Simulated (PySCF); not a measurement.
Gas-phase reaction: 5 CH3SiH2 + CH3 + C4H2 ⇌ 5 vinylsilane

Method: PySCF energies plus ideal-gas RRHO corrections (1 bar). † marks an energy on the PBE0/def2-TZVP geometry and frequencies. CCSD(T) freezes the core. Open shells (unrestricted): CH3SiH2 (multiplicity 2), CH3 (multiplicity 2); the rest are closed-shell singlets. B3LYP is the form with VWN-RPA correlation. CH3SiH2: computed as isolated molecules; such fragments, hydroxides, amides, oligomers or adducts are transient or little studied in the gas. CCSD(T) isn't extrapolated to the basis-set limit.

B3LYP/def2-TZVP† gives ΔH°(298 K) = -796 kJ.

Task: What do CCSD(T)/def2-SVP†, LDA/def2-TZVP†, M06-2X/def2-TZVP† give?

Result: CCSD(T)/def2-SVP†: -825 kJ; LDA/def2-TZVP†: -881 kJ; M06-2X/def2-TZVP†: -802 kJ. For scale, ΔH°(298 K) is -796 kJ at this level, -880 kJ at ωB97M-V/def2-TZVP†, and runs from -1018 to -632 kJ over the 20 levels computed.
